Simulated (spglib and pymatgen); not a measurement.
Space group I4/mmm (No. 139); a = b = 4.211 Å, c = 21.947 Å, α = β = γ = 90.00°

```tsv
atom	site	symmetry	x	y	z
Ba	2a	4/mmm	0.0000	0.0000	0.0000
Ba	4e	4mm	0.0000	0.0000	0.1859
Zr	4e	4mm	0.0000	0.0000	0.4030
O	8g	2mm.	0.0000	0.5000	0.0961
O	2b	4/mmm	0.0000	0.0000	0.5000
O	4e	4mm	0.0000	0.0000	0.3075
```

Q: Generate every atomic position in the conventional cell.

A: 24 atoms, in fractional coordinates:

```tsv
atom	x	y	z
Ba	0.0000	0.0000	0.0000
Ba	0.5000	0.5000	0.5000
Ba	0.0000	0.0000	0.1859
Ba	0.0000	0.0000	0.8141
Ba	0.5000	0.5000	0.3141
Ba	0.5000	0.5000	0.6859
Zr	0.0000	0.0000	0.4030
Zr	0.0000	0.0000	0.5970
Zr	0.5000	0.5000	0.0970
Zr	0.5000	0.5000	0.9030
O	0.0000	0.5000	0.0961
O	0.0000	0.5000	0.4039
O	0.0000	0.5000	0.5961
O	0.0000	0.5000	0.9039
O	0.5000	0.0000	0.0961
O	0.5000	0.0000	0.4039
O	0.5000	0.0000	0.5961
O	0.5000	0.0000	0.9039
O	0.0000	0.0000	0.5000
O	0.5000	0.5000	0.0000
O	0.0000	0.0000	0.3075
O	0.0000	0.0000	0.6925
O	0.5000	0.5000	0.1925
O	0.5000	0.5000	0.8075
```

Structure: Materials Project mp-755895, relaxed with DFT. By spglib and pymatgen, symprec 0.01 Å.
